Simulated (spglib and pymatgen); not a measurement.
```cif
data_Ca2Cd6O8
_chemical_formula_sum 'Ca2 Cd6 O8'
_space_group_name_H-M_alt 'Cmmm'
_space_group_IT_number 65
_space_group_name_Hall '-C 2 2'
_cell_length_a 6.66730
_cell_length_b 9.46778
_cell_length_c 3.37048
_cell_angle_alpha 90.000
_cell_angle_beta 90.000
_cell_angle_gamma 90.000
loop_
_atom_site_label
_atom_site_type_symbol
_atom_site_symmetry_multiplicity
_atom_site_Wyckoff_symbol
_atom_site_fract_x
_atom_site_fract_y
_atom_site_fract_z
_atom_site_occupancy
Ca1 Ca 2 b 0.00000 0.50000 0.00000 1
Cd1 Cd 4 f 0.25000 0.25000 0.50000 1
Cd2 Cd 2 a 0.00000 0.00000 0.00000 1
O1 O 4 i 0.00000 0.24944 0.00000 1
O2 O 4 h 0.24853 0.50000 0.50000 1
```

Treat the ions as point charges Ca +2, Cd +2, O -2: what are the Madelung potentials and the lattice sum per formula unit?

Ewald energy -169.94 eV per CaCd3O4 (-16397 kJ/mol). Potentials: Ca (2b) -21.31 V, Cd (4f) -21.24 V, Cd (2a) -21.18 V, O (4i) 21.24 V, O (4h) 21.24 V (zero of potential: the cell average). This is the point-charge term alone, without repulsion, polarisation or covalency.

Structure: Materials Project mp-760403, relaxed with DFT. Analysis: spglib and pymatgen, 0.01 Å.
